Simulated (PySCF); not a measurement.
Gas-phase reaction: 3 ZrCl₃OH + OH → 2 ZrCl₄.H₂O + ZrO₂ + Cl

Method: PySCF energies plus ideal-gas RRHO corrections (1 bar). S°(298 K) at PBE0/def2-TZVP differs from the NASA 1993 table for ZrO₂ (-6 J/mol/K); whether the harmonic model or the table's entry is off was not settled. † marks an energy on the PBE0/def2-TZVP geometry and frequencies; other levels use their own. CCSD(T) freezes the core. Open shells (unrestricted): OH (multiplicity 2, electronic degeneracy 4), Cl (multiplicity 2, electronic degeneracy 6); the rest are closed-shell singlets. Spin-orbit splitting is ignored; it lowers the true energy and changes the entropy of OH, Cl. B3LYP is the form with VWN-RPA correlation. Zr: scalar-relativistic def2 core potential, no spin-orbit coupling. Adducts (ZrCl₄.H₂O) have no counterpoise correction, and HF, PBE, BLYP, B3LYP and PBE0 lack dispersion. ZrCl₃OH, ZrCl₄.H₂O: computed as isolated molecules; such fragments, hydroxides, amides, oligomers or adducts are transient or little studied in the gas. CCSD(T) isn't extrapolated to the basis-set limit. The harmonic model lacks anharmonicity and excited electronic states, which grow with temperature; levels with a mode under 35 cm⁻¹ are left out. Soft modes under 120 cm⁻¹ make the harmonic entropy rough for ZrCl₃OH, ZrCl₄.H₂O. Warning, large T1 diagnostic: ZrO₂ (CCSD(T)/def2-SVP†).

```csv
level,"ΔE electronic, kJ","ΔH°(298 K), kJ","ΔS°(298 K), J/K","ΔG°(1400 K), kJ"
B3LYP/def2-TZVP†,493,510,-13,535
CCSD(T)/def2-SVP†,459,476,-13,501
HF/def2-TZVP†,651,668,-13,692
M06-2X/def2-TZVP†,482,499,-13,524
PBE0/def2-TZVP,492,509,-13,533
LDA/def2-TZVP†,432,449,-13,473
ωB97X-V/def2-TZVP†,502,519,-13,543
```
ΔH° is lowest at LDA/def2-TZVP† and highest at HF/def2-TZVP†. No reference value is set beside these.
